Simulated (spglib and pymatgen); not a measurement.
A powder of Gd4InIr is cubic.

Simulated powder pattern, Cu Kα, λ = 1.54184 Å (kinematic, ideal powder, no thermal factors, no anomalous dispersion; the 18 strongest lines at most, above 1 %, up to 2θ = 90°):

```tsv
2θ (°)	I/Imax (%)
11.08	12
22.26	7.0
28.12	15
31.69	40
33.67	100
36.75	41
38.50	10
46.90	7.2
50.69	12
54.28	5.0
56.44	40
57.71	15
67.35	12
69.27	7.9
70.41	14
83.94	7.9
85.01	13
86.80	15
```

Assign Miller indices and find the cell.

Centring F, a = b = c = 13.8333 Å, α = β = γ = 90.00°. Lines: 11.08° (111), 22.26° (222), 28.12° (331), 31.69° (422), 33.67° (511)+(333), 36.75° (440), 38.50° (531), 46.90° (711)+(551), 50.69° (731)+(553), 54.28° (733), 56.44° (660)+(822), 57.71° (555)+(751), 67.35° (933)+(755), 69.27° (10 2 0)+(862), 70.41° (951)+(773), 83.94° (884)+(12 0 0), 85.01° (11 5 1)+(777), 86.80° (10 6 4)+(12 2 2). The structure behind the pattern has space group F-43m (No. 216); the lines alone need not fix it.

Coordinates from mp-1192794 of the Materials Project (computed, not measured). Analysis: spglib and pymatgen, 0.01 Å.
